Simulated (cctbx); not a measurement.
# Resonant diffraction in FeCo6As6Rh5

Space group Pmm2 (no. 25), a = 3.6720 Å, b = 10.2240 Å, c = 6.1560 Å, α = 90.00°, β = 90.00°, γ = 90.00°.

```csv
atom,mult.,x,y,z,Ueq (Å²)
Rh1,1,1/2,1/2,0.2594,0.0233
Rh2,2,0,0.6989,0.2111,0.0206
Rh3,2,0,0.8028,0.7034,0.0219
As1,2,1/2,0.6695,0.5080,0.0202
As2,1,0,0,0.4953,0.0211
As3,2,1/2,0.1599,0.0088,0.0206
As4,1,0,1/2,0.9969,0.0240
Co1,2,1/2,0.8719,0.3766,0.0267
Co2,2,1/2,0.6296,0.8771,0.0222
Co3,1,1/2,0,0.7452,0.0209
Co4,1,0,1/2,0.5997,0.0245
Fe1,1,0,0,0.0974,0.0230
```

This is a model crystal, built by substitution and not relaxed, with assumed displacement parameters.

Calculated with cctbx: free-atom f′ and f″ from the Sasaki tables, no fine structure; amplitudes in electrons.

| E (eV) | F 0 2 1 | F 0 3 1 | F 0 2 0 | F 0 0 1 |
| --- | --- | --- | --- | --- |
| 11267 | 14.4 | 49.2 | 19.1 | 18.5 |
| 11617 | 14.2 | 46.1 | 19.0 | 18.4 |
| 11747 | 14.1 | 44.0 | 18.9 | 18.4 |
| 11807 | 14.1 | 42.3 | 19.0 | 18.4 |
| 11837 | 14.0 | 40.9 | 19.0 | 18.4 |
| 11852 | 14.0 | 39.9 | 19.1 | 18.3 |
| 11859 | 13.9 | 39.3 | 19.1 | 18.3 |
| 11863 | 13.9 | 39.1 | 19.2 | 18.3 |
| 11871 | 14.5 | 20.0 | 19.2 | 18.3 |
| 11875 | 14.6 | 20.2 | 19.1 | 18.4 |
| 11882 | 14.6 | 21.3 | 19.1 | 18.4 |
| 11897 | 14.6 | 23.2 | 19.0 | 18.4 |
| 11927 | 14.7 | 25.7 | 18.9 | 18.4 |
| 12017 | 14.7 | 29.9 | 18.8 | 18.4 |
| 12267 | 14.7 | 35.1 | 18.5 | 18.4 |

**Question.** Which edge is crossed, and why do the reflections move as they do?

The K edge of As. The edge is at 11867 eV. f′ of As falls from -4.2 e at 11747 eV to -7.6 e at 4 eV below it, and f″ steps from 0.50 to 3.86 e across it. Over that approach |F| changes by -1 % (0 2 1), -11 % (0 3 1), +2 % (0 2 0) and -1 % (0 0 1): a reflection falls where As scatters in phase with the total and rises where it scatters against it; it hardly moves where the As term is small or cancels by symmetry or lies in quadrature to the total. The f″ term interferes with the normal scattering with opposite sign for the two Friedel mates. The largest Friedel difference in the scan is 81.3 % of the mean (0 3 1, at 11871 eV).

The run (cctbx, resonant scattering, FeCo6As6Rh5) took 0.18 s on 1 thread of Arm Neoverse V2, shared host.

[Logs are printed without paths, hosts, clocks, repeated set-up lines and the standing remarks that a program may print on its own settings, such as how far it seeks lower states.]
